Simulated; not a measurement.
H4O4Zr, singlet, geometry from GFN2-xTB (such geometries of metal compounds can be far from the true shape) (core potentials on Zr); PBE/def2-SVP.

Here is a job for the program.
Input for the program:
```yaml
crystal:
  periodic: [false, false, false]
  atoms:
    - {symbol: Zr, position_ang: [-0.00000000, -0.00000000, 0.00000000]}
    - {symbol: O, position_ang: [1.49781484, -0.63284109, -0.96548541]}
    - {symbol: H, position_ang: [2.39183933, -0.49139862, -0.62499153]}
    - {symbol: O, position_ang: [0.63401573, 0.49374622, 1.71182298]}
    - {symbol: H, position_ang: [0.34326128, 1.32148020, 2.11868926]}
    - {symbol: O, position_ang: [-0.84944259, 1.52865003, -0.71956625]}
    - {symbol: H, position_ang: [-1.70113362, 1.44569663, -1.17008037]}
    - {symbol: O, position_ang: [-1.28238799, -1.38955517, -0.02677132]}
    - {symbol: H, position_ang: [-1.03396699, -2.27577821, -0.32361737]}
basis:
  gaussian:
    orbitals: def2-SVP
hamiltonian:
  xc: pbe
```

The log (banner, timings and long lists left out):

```
Functional definition: PBE
1082 factors; their error is unknown
mean field evaluation 1: about -9503.3735 eV, gradient 1.1e2 eV
mean field evaluation 2: about -9375.7953 eV, gradient 2.7e2 eV
mean field evaluation 4: about -9525.1504 eV, gradient 1.1e1 eV
mean field evaluation 8: about -9525.4828 eV, gradient 3.6e-2 eV
mean field evaluation 16: about -9525.4575 eV, gradient 2.6e-5 eV
mean field -9525.45754860 eV, -350.0541083240 hartree, gradient 2.6e-5 eV, S^2 0.000000; 0 other end points of the search recorded, 0 dependent functions left out
reference -9525.45763192 eV, -350.0541113860 hartree; 24, 24 occupied and 83, 83 virtual orbitals, 1082 factors
Total energy: -9525.45763192 eV, -350.0541113860 hartree
```
